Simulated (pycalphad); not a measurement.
Freezing of Al-Mg alloys with rising Mg

Computed with pycalphad from the COST 507 light-alloy database (1999), at 1 atm. The database dates from 1999; later assessments differ in places, in temperatures and in the compounds included. Phase fractions are per mole of atoms.

Scheil-Gulliver runs (no diffusion in the solid, steps of 2 K) beside full equilibrium.

| alloy | liquidus (K) | Scheil, half solid (K) | Scheil, 80 % solid (K) | Scheil, invariant end (K) | liquid left at that end | equilibrium solidus (K) |
|---|---|---|---|---|---|---|
| Al-9.126Mg (wt.%) | 887 | 856 | 778 | 724 | 0.13 | 793 |
| Al-13.76Mg (wt.%) | 861 | 811 | at the invariant end | 724 | 0.24 | 738 |
| Al-18.44Mg (wt.%) | ___ | ___ | at the invariant end | 724 | ___ | ___ |

Task: What belongs in the gaps?

Result: 
- Al-18.44Mg (wt.%), liquidus (K): 833
- Al-18.44Mg (wt.%), Scheil, half solid (K): 763
- Al-18.44Mg (wt.%), liquid left at that end: 0.38
- Al-18.44Mg (wt.%), equilibrium solidus (K): 724
